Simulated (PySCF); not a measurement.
Method: PBE-D3(BJ)/def2-TZVP // B3LYP-D3(BJ)/def2-SVP (PySCF 2.14.0). All species are isolated molecules in the gas phase. One relaxed conformer stands for a flexible species; it need not be the lowest. Excitations are Tamm–Dancoff values on a coarser integration grid. The basis has no diffuse functions, so Rydberg states are missing or too high.

Reference species (SMILES): `C[N](C)[SnH2][N](C)C` (C–N–Sn–N torsion -155°, N–Sn–N–C torsion -155°) (neutral, multiplicity 1).

```yaml
T1 excitation (TDA): 3.67 eV
HOMO: -4.57 eV
```

Changed species: `[SnH3][N](C)C` (3 of 4 N(CH3)2 replaced by H; the reference has 2 of 4 N(CH3)2 replaced by H).

**Question.** What does the change do to the T1 excitation (TDA) and HOMO?

**Answer.** the T1 excitation (TDA) drops by 0.07 eV, to 3.60 eV; the HOMO falls by 0.13 eV, to -4.70 eV.
